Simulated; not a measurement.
Defect migration in Mg2B2O5 (P-1): interstitial H, charge state +1. Level of theory: PBE, PAW (plane waves to 420 eV).

Cell of 108 host sites held at the relaxed PBE lattice; the Γ point alone; Fermi-Dirac width 0.01 eV, spin-restricted; finite-size errors left in. Energies are static. The charge state is imposed; whether it is stable for some Fermi level was not computed. Sites that were not tried may lie lower.

Image 2 of the converged band (one H atom jumps by itself (a rearrangement that moves the defect's centre by under 1 Å)), 0.059 eV above the start, with the true forces in eV/Å:

```xyz
109
Lattice="9.490 0.023 -0.043 -0.431 12.422 -0.043 -0.074 -2.328 9.017" Properties=species:S:1:pos:R:3:forces:R:3 pbc="T T T"
Mg     0.575    -0.683     7.728    0.0046    0.0049    0.0008
Mg     0.421     5.536     7.702    0.0035   -0.0037   -0.0035
Mg     3.667    -0.784     7.560   -0.0352    0.0135   -0.0278
Mg     3.598     5.540     7.678   -0.0072   -0.0162   -0.0057
Mg     6.971    -0.655     7.618    0.0525   -0.0091   -0.0613
Mg     6.754     5.562     7.671   -0.0027   -0.0007    0.0027
Mg     2.266     4.556     1.290    0.0357    0.0016   -0.0369
Mg     2.023    10.764     1.227    0.0020   -0.0001   -0.0020
Mg     5.503     4.702     1.356   -0.0476    0.0179   -0.0408
Mg     5.177    10.774     1.220   -0.0005   -0.0183    0.0020
Mg     8.628     4.590     1.219   -0.0070    0.0014    0.0017
Mg     8.359    10.788     1.196    0.0070   -0.0010   -0.0025
Mg     2.173     0.878     5.371    0.0046    0.0191    0.0129
Mg     1.993     7.082     5.380   -0.0016   -0.0064   -0.0012
Mg     5.360     0.910     5.365   -0.0133    0.0127    0.0151
Mg     5.154     7.131     5.382    0.0009   -0.0030   -0.0014
Mg     8.522     0.932     5.368    0.0081    0.0118   -0.0045
Mg     8.324     7.147     5.372    0.0013   -0.0071   -0.0022
Mg     0.688     2.978     3.572    0.0008    0.0060   -0.0043
Mg     0.452     9.176     3.526    0.0024   -0.0016   -0.0053
Mg     3.837     3.004     3.588   -0.0147    0.0130    0.0127
Mg     3.620     9.191     3.518   -0.0016   -0.0035   -0.0013
Mg     7.035     3.038     3.579   -0.0004    0.0148    0.0047
Mg     6.782     9.240     3.519    0.0015   -0.0086   -0.0010
B      2.441     1.639     1.259    0.0012   -0.0019    0.0014
B      2.258     7.858     1.235    0.0007   -0.0020    0.0007
B      5.579     1.761     1.332    0.0063   -0.0204    0.0459
B      5.421     7.892     1.253    0.0001   -0.0001   -0.0058
B      8.753     1.674     1.253   -0.0029    0.0004   -0.0013
B      8.569     7.874     1.231   -0.0037    0.0035   -0.0010
B      0.451     2.229     7.691   -0.0064   -0.0010    0.0021
B      0.206     8.452     7.669   -0.0002   -0.0068   -0.0011
B      3.626     2.151     7.650   -0.0089    0.0210    0.0592
B      3.354     8.434     7.647    0.0004   -0.0043    0.0023
B      6.762     2.264     7.686   -0.0076   -0.0024    0.0005
B      6.518     8.468     7.666   -0.0001    0.0034    0.0023
B      2.436     3.859     6.058    0.0075    0.0041    0.0035
B      2.148    10.070     5.936   -0.0049   -0.0080   -0.0039
B      5.587     3.919     6.013    0.0011    0.0026   -0.0029
B      5.332    10.123     5.990   -0.0033   -0.0037    0.0063
B      8.759     3.926     5.990    0.0004    0.0063   -0.0007
B      8.508    10.140     5.949    0.0062   -0.0103    0.0033
B      0.448    -0.021     2.954    0.0011    0.0015   -0.0014
B      0.267     6.184     2.950   -0.0046    0.0018   -0.0020
B      3.619    -0.015     2.933   -0.0016    0.0028    0.0002
B      3.439     6.203     2.914   -0.0059    0.0054    0.0073
B      6.771     0.046     2.885    0.0113   -0.0055    0.0172
B      6.625     6.253     2.961   -0.0037   -0.0089   -0.0037
O      0.691     4.890     2.834   -0.0052   -0.0003   -0.0048
O      0.412    11.103     2.809   -0.0022   -0.0021   -0.0011
O      3.844     4.902     2.801   -0.0088    0.0014    0.0116
O      3.598    11.114     2.787    0.0053    0.0005    0.0003
O      7.012     4.950     2.861   -0.0094    0.0034   -0.0014
O      6.693    11.165     2.738   -0.0079   -0.0023   -0.0049
O      2.190    -1.047     6.076   -0.0081    0.0006   -0.0065
O      2.076     5.164     6.156   -0.0156    0.0132   -0.0172
O      5.361    -0.995     6.153    0.0005    0.0101    0.0114
O      5.181     5.213     6.114    0.0034   -0.0005    0.0004
O      8.513    -0.986     6.108   -0.0062    0.0055    0.0000
O      8.363     5.223     6.092    0.0026   -0.0022   -0.0040
O      0.632     0.849     3.997    0.0014   -0.0002    0.0005
O      0.436     7.040     3.999   -0.0009    0.0029   -0.0020
O      3.812     0.859     3.968    0.0036    0.0020    0.0036
O      3.607     7.057     3.963   -0.0019    0.0039    0.0037
O      6.949     0.894     3.940   -0.0049    0.0005   -0.0053
O      6.774     7.117     4.000   -0.0029   -0.0002   -0.0018
O      2.253     3.012     4.998   -0.0149    0.0012   -0.0150
O      1.999     9.207     4.899    0.0007   -0.0005   -0.0039
O      5.396     3.046     4.976   -0.0028    0.0002    0.0001
O      5.168     9.274     4.939    0.0002    0.0071    0.0022
O      8.574     3.055     4.947   -0.0020   -0.0020   -0.0008
O      8.338     9.287     4.900    0.0011    0.0042   -0.0035
O      2.895     0.390     1.763    0.0004   -0.0020    0.0037
O      2.750     6.604     1.722    0.0007    0.0082    0.0107
O      6.068     0.506     1.673    0.0013    0.0083   -0.0126
O      5.918     6.661     1.777    0.0038    0.0015   -0.0041
O      9.214     0.421     1.746   -0.0035   -0.0024    0.0017
O      9.042     6.624     1.737    0.0067    0.0026   -0.0025
O     -0.006     3.483     7.196   -0.0065   -0.0026    0.0007
O     -0.270     9.703     7.164   -0.0011    0.0070   -0.0071
O      3.138     3.409     7.255   -0.0138    0.0280   -0.0478
O      2.856     9.666     7.122    0.0021    0.0091   -0.0038
O      6.316     3.514     7.180    0.0012   -0.0004   -0.0009
O      6.021     9.725     7.184   -0.0042    0.0017    0.0038
O      0.750     4.477     0.005   -0.0021   -0.0023   -0.0016
O      0.467    10.703    -0.016   -0.0003    0.0058    0.0002
O      4.034     4.270    -0.038   -0.0631    0.1128    0.0264
O      3.632    10.718    -0.039   -0.0003    0.0101   -0.0029
O      7.034     4.504     0.004   -0.0024   -0.0089    0.0003
O      6.787    10.714    -0.022   -0.0022    0.0006    0.0025
O      2.165    -0.609     8.940    0.0000   -0.0030   -0.0005
O      1.990     5.615     8.923   -0.0032    0.0039    0.0038
O      5.137    -0.319     9.002   -0.0098    0.0031    0.0163
O      5.146     5.615     8.939    0.0001    0.0072    0.0029
O      8.445    -0.577     8.939   -0.0093   -0.0040    0.0057
O      8.310     5.625     8.915   -0.0012    0.0007   -0.0024
O      2.293     2.685     2.144    0.0047    0.0005   -0.0083
O      2.056     8.886     2.124   -0.0024    0.0037    0.0038
O      5.463     2.782     2.202    0.0060    0.0155    0.0100
O      5.214     8.926     2.130   -0.0037    0.0001    0.0051
O      8.605     2.723     2.130    0.0012   -0.0003   -0.0026
O      8.368     8.915     2.109   -0.0035    0.0003    0.0018
O      0.597     1.178     6.813   -0.0086   -0.0010   -0.0023
O      0.406     7.412     6.790   -0.0002    0.0083    0.0016
O      3.743     1.129     6.755   -0.0010    0.0175    0.0267
O      3.561     7.400     6.771    0.0023    0.0004    0.0027
O      6.912     1.217     6.798   -0.0031    0.0010   -0.0010
O      6.719     7.444     6.776    0.0026    0.0026    0.0010
H      4.645     0.674     8.990    0.2114   -0.2950    0.0284
```
